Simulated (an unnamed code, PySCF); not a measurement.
Reaction (SMILES): [AlH3] (AlH3) -> [AlH2] (AlH2) + H atom (the Al-H bond at the site shown breaks; other sites are not compared here)
Each molecule is optimised on its own at B3LYP-D3(BJ)/def2-TZVP (unnamed code). Frequencies are from the unnamed code or PySCF. A spin state is the lowest found, not a proven ground state.

Wanted: bond dissociation energy (0 K, with B3LYP-D3(BJ) harmonic zero-point energies), in kcal/mol. Cores are frozen in the correlated levels unless marked. UHF or UKS for open shells. No spin-orbit coupling. No relativistic terms. FCI takes restricted orbitals. Basis-set limits of correlation are two-point, X^-3; Hartree-Fock from the larger set (for Q and 5 zeta extrapolated as (X+1)exp(-9√X)).

| level | program | bond dissociation energy (kcal/mol) |
|---|---|---|
| HF/STO-3G | unnamed code | 105.8 |
| BP86-D3(BJ)/def2-TZVPD | PySCF + dftd3 | 80.9 |

**Question.** Predict the CCSD(T)/CBS(cc-pV(Q+d)Z,cc-pV(5+d)Z) result (unnamed code).

**Answer.** 83.3 kcal/mol
